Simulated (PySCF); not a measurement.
Gas-phase reaction: 4 C₂H₅OH + CO₂ ⇌ 3 HCOOH + 3 C₂H₆

Method: PySCF energies (xtb for GFN2) plus ideal-gas RRHO corrections (1 bar). The comparison is the NASA 1993 polynomial table, which mixes measured and estimated data. † marks an energy on the PBE0/def2-TZVP geometry and frequencies; other levels use their own. MP2 freezes the core. All species are closed-shell singlets. B3LYP is the form with VWN-RPA correlation. MP2 isn't extrapolated to the basis-set limit.

Levels: a) B3LYP/def2-TZVP†; b) MP2/def2-TZVPP†; c) GFN2-xTB.

Order the levels by the distance of their ΔH°(298 K) from the table for this reaction, closest first.

b (+0 kJ), a (-38 kJ), c (+114 kJ)

The table gives -54 kJ. The order holds for this reaction alone, and for the 1993 entries, some of which have been revised since.
